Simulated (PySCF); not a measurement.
Gas-phase reaction: Sn(CH3)4 + 3 H2 → SnH2 + 4 CH4

Computed with PySCF (xtb for GFN2) and rigid-rotor harmonic-oscillator thermochemistry at 1 bar. † marks an energy on the PBE0/def2-TZVP geometry and frequencies; other levels use their own. CCSD(T) freezes the core. All species are closed-shell singlets. Sn: scalar-relativistic def2 core potential, no spin-orbit coupling. SnH2: computed as isolated molecules; such fragments, hydroxides, amides, oligomers or adducts are transient or little studied in the gas. CCSD(T) isn't extrapolated to the basis-set limit. The harmonic model lacks anharmonicity and excited electronic states, which grow with temperature; levels with a mode under 35 cm⁻¹ are left out. Internal rotation in Sn(CH3)4 is treated as a harmonic vibration of one conformer, which makes the entropy rough.

ΔH° and ΔS° at 298 K: BLYP/def2-TZVP† -113 kJ, 172 J/K; CCSD(T)/def2-SVP† -99 kJ, 172 J/K; GFN2-xTB -392 kJ, 158 J/K; PBE/def2-SVP -91 kJ, 166 J/K; PBE0/def2-SVP† -96 kJ, 172 J/K; PBE0/def2-TZVP -68 kJ, 172 J/K.

With the heat capacities included, give log10 K (1 bar) at 1000, 1200, 1400, 1800, 2500 K from BLYP/def2-TZVP†, CCSD(T)/def2-SVP†, GFN2-xTB, PBE/def2-SVP, PBE0/def2-SVP†, PBE0/def2-TZVP.


```tsv
T (K)	BLYP/def2-TZVP†	CCSD(T)/def2-SVP†	GFN2-xTB	PBE/def2-SVP	PBE0/def2-SVP†	PBE0/def2-TZVP
1000	13.0	12.2	26.8	11.5	12.1	10.6
1200	11.5	10.9	22.9	10.3	10.8	9.6
1400	10.5	9.9	20.1	9.4	9.8	8.8
1800	8.9	8.5	16.2	8.0	8.4	7.6
2500	7.3	7.0	12.3	6.6	6.9	6.3
```
